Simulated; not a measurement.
**How a calculation on a (001) slab of ZrSi2 (parent structure as set up here; 6 atoms in the cell) responds to its settings**

```
CELL_PARAMETERS angstrom
      3.40845     0.00000     0.00000
      0.00000     3.40845     0.00000
      0.00000     0.00000    20.96840
ATOMIC_POSITIONS crystal
  Zr 0.00000 0.00000 0.66616
  Zr 0.50000 0.50000 0.46724
  Si 0.00000 0.00000 0.40171
  Si 0.50000 0.50000 0.33384
  Si 0.50000 0.50000 0.60064
  Si 0.00000 0.00000 0.53276
```

Base run A: PBEsol, default PAW files made with PBE, self-consistent single point.

Its settings: basis.ecutwfc = 420 eV; kpoints.mp_grid.grid = 7 7 1; hamiltonian.xc = pbesol; hamiltonian.pseudopotentials = {kind: paw} (the program's default PAW files); scf.occupations.method = cold; scf.occupations.width = 0.05 eV.

The starting cell was generated: these elements placed on a structure prototype, without a prior relaxation; it need not be a known phase or ordering of this composition. The slab is cut from that crystal, and its faces are unrelaxed. Spin polarisation is off, though cut faces can carry moments; the slab shows no gap. The two faces of this cut differ, and no dipole correction was used.

ΔF is the free energy per atom less that of run A. 

```
run  scf.occupations.method, scf.occupations.width  ΔF (meV/atom)  largest force (eV/Å)  TS (meV/atom)
---  ---------------------------------------------  -------------  --------------------  -------------
A                                    cold, 0.05 eV           0.00                 0.867            0.6
B                                gaussian, 0.05 eV          -1.16                 0.891            2.4
C                                 gaussian, 0.1 eV           -4.3                 0.911            7.5
D                             fermi_dirac, 0.05 eV           -6.4                 0.912           10.9
E                              fermi_dirac, 0.2 eV          -65.6                 0.862          115.1
F                        methfessel_paxton, 0.2 eV           -2.5                 0.920            4.7
G                        methfessel_paxton, 0.3 eV           -4.7                 0.921            6.0
H                                     cold, 0.1 eV          -0.70                 0.886            1.8
I                                     cold, 0.3 eV           -5.3                 0.870            3.3
```

Run B against A: The free energy falls by 1.2 meV/atom and the largest force goes from 0.867 to 0.891 eV/Å.

Run D against A: The free energy falls by 6.4 meV/atom and the largest force goes from 0.867 to 0.912 eV/Å.

Run F against A: The free energy goes down by 2.5 meV/atom and the largest force goes from 0.867 to 0.920 eV/Å.

Keys are those of the program.
